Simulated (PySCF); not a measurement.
C₂H₆Al₂Br₄, singlet, CAM-B3LYP/def2-SVP optimised geometry.

```
14

Al     0.55    -1.06     0.00
Al    -0.58     1.25     0.00
C     -0.17     0.02    -1.66
H      0.66    -0.52    -2.15
H     -0.08     1.00    -2.15
H     -1.12    -0.44    -1.99
Br     2.81    -1.06     0.00
Br    -0.55    -3.03     0.00
C     -0.17     0.02     1.66
H     -0.08     1.00     2.15
H      0.66    -0.52     2.15
H     -1.12    -0.44     2.00
Br     0.82     3.03     0.00
Br    -2.81     1.61     0.00
```

Density from CAM-B3LYP/def2-TZVP (PySCF 2.14.0) at that geometry.

Minimum of the electron density along straight lines between bonded atoms, close to the bond critical point (lines longer than 1.1 times the sum of covalent radii, or with two minima, are not listed):

```tsv
bond	length / Å	ρ at the minimum / e bohr⁻³	∇²ρ there / e bohr⁻⁵	position (fraction from the first atom)
Al1–C3	2.105	0.057	0.17	0.40
Al2–C3	2.105	0.057	0.17	0.40
C3–H4	1.106	0.260	-0.82	0.64
C3–H5	1.106	0.260	-0.82	0.64
C3–H6	1.099	0.270	-0.90	0.65
Al1–Br7	2.261	0.067	0.18	0.37
Al1–Br8	2.256	0.068	0.19	0.37
Al1–C9	2.105	0.057	0.17	0.40
Al2–C9	2.105	0.057	0.17	0.40
C9–H10	1.106	0.260	-0.82	0.64
C9–H11	1.106	0.260	-0.82	0.64
C9–H12	1.099	0.270	-0.90	0.65
Al2–Br13	2.261	0.067	0.18	0.37
Al2–Br14	2.256	0.068	0.19	0.37
```
